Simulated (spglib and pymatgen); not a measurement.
Simulated powder pattern, Cu Kα, λ = 1.54184 Å (kinematic, ideal powder, no thermal factors, no anomalous dispersion; the 14 strongest lines at most, above 1 %, up to 2θ = 90°):

| 2θ (°) | I/Imax (%) |
|---|---|
| 12.69 | 68 |
| 25.54 | 13 |
| 29.74 | 74 |
| 32.45 | 100 |
| 34.01 | 34 |
| 38.73 | 36 |
| 39.60 | 58 |
| 39.98 | 27 |
| 53.47 | 18 |
| 56.88 | 23 |
| 61.49 | 37 |
| 67.89 | 12 |
| 75.33 | 11 |
| 89.43 | 14 |

Q: To which candidate does the pattern belong?
A. La2O3, P-3m1 (No. 164), a = b = 3.9308 Å, c = 6.1120 Å, α = β = 90.00°, γ = 120.00°
B. TlBr, Cmcm (No. 63), a = 4.4195 Å, b = 12.4445 Å, c = 4.9718 Å, α = β = γ = 90.00°
C. LaBr3, P6₃/m (No. 176), a = b = 8.0540 Å, c = 4.5103 Å, α = β = 90.00°, γ = 120.00°
D. LaBr2, P6₃/mmc (No. 194), a = b = 4.1369 Å, c = 15.2666 Å, α = β = 90.00°, γ = 120.00°

A: C, LaBr3, P6₃/m (No. 176), a = b = 8.0540 Å, c = 4.5103 Å, α = β = 90.00°, γ = 120.00°

Other candidates: La2O3, DFT-relaxed, Materials Project mp-1968; TlBr, DFT-relaxed, Materials Project mp-568949; LaBr2, DFT-relaxed, Materials Project mp-28572.

The structure is the DFT-relaxed one (GGA, GGA+U or r2SCAN) of Materials Project entry mp-23263. Analysis: spglib and pymatgen, 0.01 Å.
